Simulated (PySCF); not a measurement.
Gas-phase reaction: ICl + 2 Al + AlClF₂ → AlI + 2 AlClF

Computed with PySCF (xtb for GFN2) and rigid-rotor harmonic-oscillator thermochemistry at 1 bar. † marks an energy on the PBE0/def2-TZVP geometry and frequencies; other levels use their own. Open shells (unrestricted): Al (multiplicity 2), AlClF (multiplicity 2); the rest are closed-shell singlets. GFN2 has no spin-polarisation term. Spin-orbit splitting is ignored; it lowers the true energy and changes the entropy of Al. I: scalar-relativistic def2 core potential, no spin-orbit coupling.

ωB97M-V/def2-TZVP† gives ΔH°(298 K) = -470 kJ.

### Question
What do PBE0/def2-TZVP, BLYP/def2-TZVP†, GFN2-xTB give?

### Answer
PBE0/def2-TZVP: -479 kJ; BLYP/def2-TZVP†: -452 kJ; GFN2-xTB: -772 kJ. For scale, ΔH°(298 K) is -470 kJ at this level, -467 kJ at ωB97X-V/def2-TZVP†, and runs from -772 to -452 kJ over the 18 levels computed.
